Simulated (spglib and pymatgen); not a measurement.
```cif
data_Pm6Tb2
_chemical_formula_sum 'Tb2 Pm6'
_space_group_name_H-M_alt 'P63/mmc'
_space_group_IT_number 194
_space_group_name_Hall '-P 6c 2c'
_cell_length_a 7.40790
_cell_length_b 7.40790
_cell_length_c 5.79602
_cell_angle_alpha 90.000
_cell_angle_beta 90.000
_cell_angle_gamma 120.000
loop_
_atom_site_label
_atom_site_type_symbol
_atom_site_symmetry_multiplicity
_atom_site_Wyckoff_symbol
_atom_site_fract_x
_atom_site_fract_y
_atom_site_fract_z
_atom_site_occupancy
Tb1 Tb 2 d 0.66667 0.33333 0.25000 1
Pm1 Pm 6 h 0.16700 0.33399 0.25000 1
```

Do the factor-group analysis of the Γ-point phonons.

Point group 6/mmm, 8 atoms in the primitive cell, 24 modes. Γ = A1g + A2g + 2B1g + E1g + 3E2g + 2A2u + B1u + B2u + 3E1u + E2u. Acoustic: A2u + E1u. IR active: A2u + 2E1u. Raman active: A1g + E1g + 3E2g. Silent: A2g + 2B1g + B1u + B2u + E2u. (Labels as in phonopy's character tables, standard setting.)

Structure: Materials Project mp-1187369, relaxed with DFT. Analysis: spglib and pymatgen, 0.01 Å.
